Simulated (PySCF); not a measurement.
Gas-phase reaction: 2 GeI2 + 3 H → GeH3 + GeI4

Method: PySCF energies plus ideal-gas RRHO corrections (1 bar). † marks an energy on the PBE0/def2-TZVP geometry and frequencies; other levels use their own. MP2 and CCSD(T) freeze the core. Open shells (unrestricted): H (multiplicity 2), GeH3 (multiplicity 2); the rest are closed-shell singlets. I: scalar-relativistic def2 core potential, no spin-orbit coupling. Ge: all electrons, no relativistic terms. GeH3: computed as isolated molecules; such fragments, hydroxides, amides, oligomers or adducts are transient or little studied in the gas. MP2 isn't extrapolated to the basis-set limit. CCSD(T) isn't extrapolated to the basis-set limit.

| level | ΔH°(298 K), kJ |
|---|---|
| CCSD(T)/def2-SVP† | -603 |
| HF/def2-TZVP† | (withheld) |
| M06-2X/def2-TZVP† | (withheld) |
| MP2/def2-SVP† | -598 |
| MP2/def2-TZVPP† | (withheld) |
| PBE0/def2-TZVP | -587 |
| r2SCAN/def2-TZVP† | -612 |
| ωB97M-V/def2-TZVP† | (withheld) |
| ωB97X-V/def2-TZVP† | -637 |

Task: Complete the blanks.

Result: 
- HF/def2-TZVP†, ΔH°(298 K), kJ: -497
- M06-2X/def2-TZVP†, ΔH°(298 K), kJ: -615
- MP2/def2-TZVPP†, ΔH°(298 K), kJ: -632
- ωB97M-V/def2-TZVP†, ΔH°(298 K), kJ: -615
